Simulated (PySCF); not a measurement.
Gas-phase reaction: 2 GeF2 + F2O ⇌ 2 GeF3 + O

Method: PySCF energies plus ideal-gas RRHO corrections (1 bar). † marks an energy on the PBE0/def2-TZVP geometry and frequencies; other levels use their own. 6-31G* has spherical d functions here. Open shells (unrestricted): GeF3 (multiplicity 2), O (multiplicity 3); the rest are closed-shell singlets. Spin-orbit splitting is ignored; it lowers the true energy and changes the entropy of O. B3LYP is the form with VWN-RPA correlation. Ge: all electrons, no relativistic terms. GeF3: computed as isolated molecules; such fragments, hydroxides, amides, oligomers or adducts are transient or little studied in the gas.

```json
[
 {"level": "B3LYP/def2-TZVP†", "ΔH°(298 K), kJ": "-179"},
 {"level": "BLYP/def2-TZVP†", "ΔH°(298 K), kJ": "[?]"},
 {"level": "HF/6-31G*", "ΔH°(298 K), kJ": "-561"},
 {"level": "PBE/def2-SVP", "ΔH°(298 K), kJ": "[?]"},
 {"level": "PBE0/def2-TZVP", "ΔH°(298 K), kJ": "[?]"},
 {"level": "r2SCAN/def2-TZVP†", "ΔH°(298 K), kJ": "-228"},
 {"level": "ωB97X-V/def2-TZVP†", "ΔH°(298 K), kJ": "-204"}
]
```

Question: What belongs in the gaps?

Answer: 
- BLYP/def2-TZVP†, ΔH°(298 K), kJ: -105
- PBE/def2-SVP, ΔH°(298 K), kJ: -108
- PBE0/def2-TZVP, ΔH°(298 K), kJ: -218
